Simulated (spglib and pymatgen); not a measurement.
Space group Pbcm (No. 57); a = 6.2854 Å, b = 7.2603 Å, c = 11.1791 Å, α = β = γ = 90.00°

```
atom  site  symmetry       x       y       z
----  ----  --------  ------  ------  ------
Ce      4d       ..m  0.1322  0.0345  0.2500
Ce      4c       2..  0.6075  0.2500  0.0000
Si      4c       2..  0.1130  0.2500  0.0000
Se      4d       ..m  0.4242  0.3892  0.2500
O       8e         1  0.0468  0.7655  0.1173
O       8e         1  0.2701  0.0751  0.0316
```

Primitive lattice vectors (Å):
```
 6.2854   0.0000   0.0000
 0.0000   7.2603   0.0000
 0.0000   0.0000  11.1791
```

Q: Compute the reciprocal basis b1, b2, b3 (a_i·b_j = 2π δ_ij).

A: rows in 1/Å:
```
0.9996  0.0000  0.0000
0.0000  0.8654  0.0000
0.0000  0.0000  0.5620
```

Zone volume 0.4862 Å⁻³.

Q: How many irreducible k-points remain of a Γ-centred 7×6×4 mesh, with time reversal?

A: 48 of 168.

The structure is the DFT-relaxed one (GGA, GGA+U or r2SCAN) of Materials Project entry mp-542664. By spglib and pymatgen, symprec 0.01 Å.
